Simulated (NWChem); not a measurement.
System: C3H6BCl; SMILES C(=C)B(Cl)C

```xyz
11

B     -0.2155     0.0159    -0.1015
Cl     0.4099     1.6680    -0.2886
C     -1.7694    -0.1644    -0.0608
H     -2.2161     0.2452    -0.9825
H     -2.1923     0.4342     0.7637
H     -2.1068    -1.2038     0.0563
C      0.8406    -1.1164     0.0064
C      0.5146    -2.4111     0.1511
H      1.9052    -0.8558    -0.0365
H      1.2698    -3.2013     0.2262
H     -0.5292    -2.7395     0.2010
```
Atoms are numbered in this order, from 1.

Results from NWChem. Pople sets run with spherical d functions. STO-3G and 3-21G are far too small for this property and stand as cheap habits. Coordinates come from a PBE0/def2-SVP optimisation. B3LYP is NWChem's, with the RPA form of VWN correlation. Field at 589 nm.

```
level            isotropic polarisability (bohr³)  anisotropy (bohr³)
---------------  --------------------------------  ------------------
B3LYP/STO-3G                                 30.6                35.4
B3LYP/6-31G*                                 55.3                47.5
B3LYP/def2-SVP                                  …                   …
B3LYP/def2-SVPD                              70.4                39.7
```

Q: What belongs in the gaps?

A: 
- B3LYP/def2-SVP, isotropic polarisability (bohr³): 56.4
- B3LYP/def2-SVP, anisotropy (bohr³): 41.4
